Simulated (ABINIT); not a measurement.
**Short convergence ladders for GaSb (R3m, 2 atoms in the cell)**

```yaml
crystal:
  lattice:
    - [0.00000, 3.06525, 3.06525]
    - [3.06525, 0.00000, 3.06525]
    - [3.06525, 3.06525, 0.00000]
  atoms:
    - { symbol: Ga, position: [0.00471, 0.00471, 0.00471] }
    - { symbol: Sb, position: [0.25000, 0.25000, 0.25000] }
```

Base method: PBEsol, PAW (JTH v2.0 PBE PAW, files made for PBE) (plane waves; ABINIT).

Base settings: pseudos = [Ga.GGA_PBE-JTH.xml, Sb.GGA_PBE-JTH.xml]; ecut = 544 eV; pawecutdg = 1088 eV; pawxcdev = 0; ixc = -116133; occopt = 3; tsmear = 0.00073499 Ha; ngkpt = 3 3 3; nshiftk = 1; shiftk = 0 0 0.

The count of work is k-points × plane waves × bands × iterations; it is no time. Core times come from one kind of shared machine, to one figure; runs under 30 s give none.

**Shifted k-point meshes**

In this ladder: shiftk = 0.5 0.5 0.5.

| ngkpt | free energy less the last step's (meV/atom) | pressure (GPa) | largest difference of a force vector from the last step's (eV/Å) | count of work / last | core time / last (rough) |
|---|---|---|---|---|---|
| 2 2 2 | 84.16 | -0.29 | 0.626 | 0.026 | – |
| 4 4 4 | 3.11 | -0.52 | 0.014 | 0.13 | 0.3 |
| 6 6 6 | 0.55 | -0.49 | 0.010 | 0.33 | 0.4 |
| 8 8 8 | 0.10 | -0.48 | 0.003 | 0.71 | 0.8 |
| 9 9 9 | 0.00 | -0.48 | 0.000 | 1.0 | 1 |

Coarsest ngkpt that holds the free energy within 0.5 meV/atom of the last step, with all finer ones: 8 8 8; the step before is off by 0.55 meV/atom.

Coarsest ngkpt that holds the forces within 0.02 eV/Å of the last step, with all finer ones: 4 4 4, at 0.13 of the last step's count of work and about 0.3 of the last step's time; the step before is off by 0.63 eV/Å.

Coarsest ngkpt that holds the pressure within 0.05 GPa of the last step, with all finer ones: 4 4 4, at 0.13 of the last step's count of work and about 0.3 of the last step's time; the step before is off by 0.18 GPa.

**The k-point mesh at a smearing width of 0.3 eV**

In this ladder: tsmear = 0.0110248 Ha.

| ngkpt | free energy less the last step's (meV/atom) | pressure (GPa) | largest difference of a force vector from the last step's (eV/Å) | count of work / last | core time / last (rough) |
|---|---|---|---|---|---|
| 3 3 3 | 262.01 | 1.89 | 0.048 | 0.032 | 0.07 |
| 5 5 5 | 26.85 | 0.07 | 0.014 | 0.10 | 0.1 |
| 7 7 7 | 3.39 | -0.19 | 0.005 | 0.23 | 0.2 |
| 8 8 8 | 1.20 | -0.22 | 0.003 | 0.34 | 0.3 |
| 12 12 12 | 0.00 | -0.25 | 0.000 | 1.0 | 1 |

Coarsest ngkpt that holds the forces within 0.02 eV/Å of the last step, with all finer ones: 5 5 5, at 0.10 of the last step's count of work and about 0.1 of the last step's time; the step before is off by 0.048 eV/Å.

Coarsest ngkpt that holds the pressure within 1 GPa of the last step, with all finer ones: 5 5 5, at 0.10 of the last step's count of work and about 0.1 of the last step's time; the step before is off by 2.1 GPa.

Coarsest ngkpt that holds the free energy within 5 meV/atom of the last step, with all finer ones: 7 7 7, at 0.23 of the last step's count of work and about 0.2 of the last step's time; the step before is off by 27 meV/atom.

On the base run: the starting cell has typed, rounded lattice constants, without a prior relaxation at this level. Its lattice was rescaled by up to half a per cent. One atom was moved a little off its site on purpose. The run gives no clean gap (levels at the Fermi energy touch, overlap or are partly filled at this smearing), which alone does not show that the compound is a metal. Without a gap this mesh is coarse (it stands for a supercell whose shortest vector is 13 Å).
